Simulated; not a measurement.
A self-consistent single point of Bi2Te3 (Cm, 5 atoms in the cell) with the unnamed code.

Level of theory: PBE (plane waves, PAW; the unnamed code).

The change in words: 1 x 1 x 1 supercell, one Bi atom moved by 0.02 angstrom along z. Reference geometry:
```xyz
5
Lattice="10.2929 -2.2010 0.0000 10.2929 2.2010 0.0000 9.8223 0.0000 3.7830" Properties=species:S:1:pos:R:3 pbc="T T T"
Bi    12.1632     0.0000     1.5132
Bi    18.2448     0.0000     2.2698
Te     0.0000     0.0000     0.0000
Te     6.3857     0.0000     0.7944
Te    24.0223     0.0000     2.9886
```

Reference input (self-consistent single point, DFT, PBE, plane waves, default PAW files): basis.ecutwfc = 30.9 Ry; kpoints.mp_grid.grid = 5 5 5; hamiltonian.xc = pbe; hamiltonian.pseudopotentials = {kind: paw} (the program's default PAW files); scf.occupations.method = fermi_dirac; scf.occupations.width = 0.0007 Ry. This run's input differs from it in these lines:

```diff
@@ -7,3 +7,3 @@
   atoms:
-    - { symbol: Bi, position_ang: [12.163214, -0.000000, 1.513198] }
+    - { symbol: Bi, position_ang: [12.163207, -0.000000, 1.533198] }
     - { symbol: Bi, position_ang: [18.244822, 0.000000, 2.269796] }
```

Output, abridged:

```
SCF iter   1: F=—  HF=-45734.134522 eV  |F-HF|=—  |Δ(HF+E_count)|=         —  Δρ=1.09e-3  dr2=3.11e-3  ethr=1.77e-3  ⟨swp⟩=8.8  Hψ=7919  notcnv=0
all-band conjugate gradients solve this SCF's bands
preconditioner: auto → Resta (q_TF=auto, 2.393 Å⁻¹)
SCF iter   2: F=—  HF=-45734.130956 eV  |F-HF|=—  |Δ(HF+E_count)|=   3.57e-3  Δρ=5.55e-4  dr2=5.61e-4  ethr=3.99e-6  ⟨swp⟩=3.0  Hψ=4234  notcnv=0  defer=73
   [... lines left out ...]
SCF iter   4: F=—  HF=-45734.131222 eV  |F-HF|=—  |Δ(HF+E_count)|=   9.50e-5  Δρ=7.66e-5  dr2=1.39e-5  ethr=1.09e-7  ⟨swp⟩=2.0  Hψ=2306  notcnv=0  defer=73
SCF iter   5: F=—  HF=-45734.131230 eV  |F-HF|=—  |Δ(HF+E_count)|=   8.05e-6  Δρ=3.49e-5  dr2=9.72e-6  ethr=1.78e-8  ⟨swp⟩=2.0  Hψ=2306  notcnv=0  defer=73
SCF iter   6: F=—  HF=-45734.131230 eV  |F-HF|=—  |Δ(HF+E_count)|=   2.39e-7  Δρ=1.11e-5  dr2=2.36e-7  ethr=1.25e-8  ⟨swp⟩=1.8  Hψ=1886  notcnv=0  defer=73
SCF iter   7: F=-45734.131230 eV  HF=-45734.131230 eV  |F-HF|=7.41e-9  |Δ(HF+E_count)|=   3.42e-7  Δρ=3.28e-6  dr2=2.55e-8  ethr=1.28e-10  ⟨swp⟩=10.9  Hψ=8938  notcnv=0
SCF 1 converged in 7 iterations: F = -45734.131230 eV  dr2 = 2.55e-8
Free energy (F): -45734.131230 eV
Internal energy: -45734.131230 eV  (E = F + TS)
E sigma→0 (E₀):  -45734.131230 eV
Fermi energy:    9.261955 eV
--- Forces (eV/Å), atoms counted from 1 ---
  atom   1  Bi    -0.04238605    -0.00000000    -0.05708476
  atom   2  Bi     0.03275697     0.00000000     0.02035084
  atom   3  Te     0.00224033     0.00000000     0.00456007
  atom   4  Te     0.02836458    -0.00000000    -0.00822503
  atom   5  Te    -0.02098030     0.00000000     0.04039788
--- Stress (GPa, compression-positive) ---
        1.326954       0.000000       0.036668
        0.000000       1.490022      -0.000000
        0.036668      -0.000000       1.452219
  P = ⅓ Tr σ = 1.4231 GPa (14.231 kbar)
  The stress holds the Pulay correction. Without it, at fixed plane waves, as pw.x and ABINIT print it: P = 1.3955 GPa
```

The run converged in 7 iterations. Against the reference run the free energy stays essentially unchanged (within 1 meV/atom), the pressure moves little (1.41 to 1.42 GPa), the largest force goes from 0.031 to 0.071 eV/Å and the gap on the mesh moves little (0.302 to 0.301 eV).

The starting cell has typed, rounded lattice constants, without a prior relaxation at this level. Its lattice was rescaled by up to half a per cent. For this run, on top of that: 1 x 1 x 1 supercell, one Bi atom moved by 0.02 angstrom along z. Spin-orbit coupling is off. The unnamed code's pressure includes its estimate of the finite-basis (Pulay) stress.

Cost on one core of a shared machine: roughly 30 s.

Keys are those of the unnamed code.
